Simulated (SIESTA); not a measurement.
Band structure of ScAl (P1, 2 atoms in the cell).

```
CELL_PARAMETERS angstrom
      3.37035     0.00000     0.00000
      0.00000     3.37035     0.00000
      0.00000     0.00000     3.37035
ATOMIC_POSITIONS crystal
  Sc 0.50347 0.49080 0.50415
  Al 0.99653 0.00920 0.99585
```

Method: LDA PW92, numerical atomic orbitals DZP, PseudoDojo LDA standard norm-conserving potentials (rewritten from UPF to PSML) in SIESTA.

Settings: XC.functional = LDA; XC.authors = PW92; potentials = PseudoDojo LDA standard; PAO.BasisSize = DZP; PAO.EnergyShift = 0.005 Ry; MeshCutoff = 400 Ry; kgrid.MonkhorstPack = 9 9 9; OccupationFunction = MP; OccupationMPOrder = 0; ElectronicTemperature = 0.2 eV; MaxSCFIterations = 150; SCF.Mixer.Method = Pulay; SCF.Mixer.Weight = 0.1; SCF.Mixer.History = 8.

The starting cell comes from a database of computed structures (which also holds hypothetical and non-ambient phases and stackings), without a prior relaxation at this level. Its atoms were displaced at random from the sites of space group no. 221. Values carry the incompleteness of an atom-centred basis.

Levels in eV from the Fermi level, bands 4 to 9:
```json
[
 {"point": "Γ", "4": "-27.86", "5": "-8.42", "6": "-0.71", "7": "-0.71", "8": "2.61", "9": "2.61"},
 {"point": "X", "4": "-27.84", "5": "-5.60", "6": "-4.51", "7": "0.20", "8": "0.71", "9": "0.71"},
 {"point": "M", "4": "-27.82", "5": "-4.70", "6": "-1.79", "7": "-1.78", "8": "-0.83", "9": "1.44"},
 {"point": "R", "4": "-27.99", "5": "-2.56", "6": "-2.55", "7": "-2.55", "8": "-0.34", "9": "2.99"}
]
```

Bands cross the Fermi level along this path, so the cell is metallic at this level.

Higher empty bands are left out: an atom-centred basis made for the valence describes them poorly.
